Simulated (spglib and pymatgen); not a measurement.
A powder of K2Ca(CO3)2 is trigonal.

Simulated powder pattern, Cu Kα, λ = 1.54184 Å (kinematic, ideal powder, no thermal factors, no anomalous dispersion; the 18 strongest lines at most, above 1 %, up to 2θ = 90°):

```tsv
2θ (°)	I/Imax (%)
19.65	4.0
27.61	5.7
29.94	9.6
31.48	100
33.24	44
39.91	19
43.73	32
45.34	4.4
46.43	18
52.08	11
54.92	15
57.58	11
58.29	10
59.39	5.1
69.78	10
75.66	7.9
77.94	5.2
78.55	8.4
```

What lattice and cell parameters give these lines?

Centring R, a = 5.3911 Å, b = 5.3911 Å, c = 17.9067 Å, α = 90.00°, β = 90.00°, γ = 120.00°. Lines: 19.65° (1 0 -1 1), 27.61° (1 0 -1 4), 29.94° (0006), 31.48° (0 1 -1 5), 33.24° (1 1 -2 0), 39.91° (2 0 -2 2), 43.73° (0 2 -2 4), 45.34° (1 1 -2 6), 46.43° (2 0 -2 5), 52.08° (2 1 -3 1), 54.92° (1 0 -1 10), 57.58° (1 1 -2 9), 58.29° (1 2 -3 5), 59.39° (3 0 -3 0), 69.78° (2 2 -4 0), 75.66° (2 1 -3 10), 77.94° (0 3 -3 9)+(3 0 -3 9), 78.55° (3 1 -4 5). The structure behind the pattern has space group R-3m, hexagonal axes (No. 166); the lines alone need not fix it.

The structure is the DFT-relaxed one (GGA, GGA+U or r2SCAN) of Materials Project entry mp-6494. Analysis: spglib and pymatgen, 0.01 Å.
